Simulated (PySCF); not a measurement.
disilene (H4Si2), singlet, geometry from GFN2-xTB. Base run: CAMB3LYP/def2-SVPD, polarisability (PySCF).

PySCF was given this input:
```python
from pyscf import gto, scf, dft
from pyscf.prop import polarizability

mol = gto.Mole()
mol.atom = '''
    Si   -1.06301838   -0.00106828    0.27946208
    Si    1.06301838    0.00106828   -0.27946208
    H    -1.93108315    1.06430371   -0.23947154
    H    -1.84942813   -1.22265888    0.06238573
    H     1.93108315   -1.06430371    0.23947154
    H     1.84942813    1.22265888   -0.06238573
'''
mol.basis = 'def2-svpd'
mol.verbose = 4
mol.build()

mf = dft.RKS(mol)
mf.xc = 'camb3lyp'
mf.kernel()
alpha = mf.Polarizability().polarizability()[2, 2]
print('alpha_zz =', alpha)
```

Variants of this job, named by their change:

| change | alpha_zz (bohr³) | basis functions | core-seconds (rough) |
|---|---|---|---|
| base | 63.55 | 80 | 20 |
| basis = def2-TZVPD | 67.09 | 122 | 100 |
| finite field (a.u.) = 0.005; conv_tol = 1e-11 | 63.56 | 80 | 40 |
| basis = 6-31G* | (withheld) | (withheld) | 20 |
| basis = def2-SVP | 47.01 | 56 | 20 |
| basis = def2-TZVP | (withheld) | (withheld) | 50 |
| finite field (a.u.) = 0.05; conv_tol = 1e-11 | 64.67 | 80 | 40 |
| finite field (a.u.) = 0.001; conv_tol = 1e-11 | 63.55 | 80 | 40 |
| finite field (a.u.) = 0.02; conv_tol = 1e-11 | 63.71 | 80 | 40 |
| finite field (a.u.) = 2e-4; conv_tol = 1e-6 | 40.60 | 80 | 20 |
| functional = lda,vwn | 63.30 | 80 | 9 |
| basis = cc-pVTZ | 53.22 | 124 | 100 |

### Question
What belongs in the gaps?

### Answer

- basis = 6-31G*, alpha_zz (bohr³): 45.32
- basis = 6-31G*, basis functions: 44
- basis = def2-TZVP, alpha_zz (bohr³): 52.50
- basis = def2-TZVP, basis functions: 98

Finite-field rows take the second difference of the energy in a field along z; a small field with loose convergence shows SCF noise divided by the square of the field, and a large one adds hyperpolarisability.
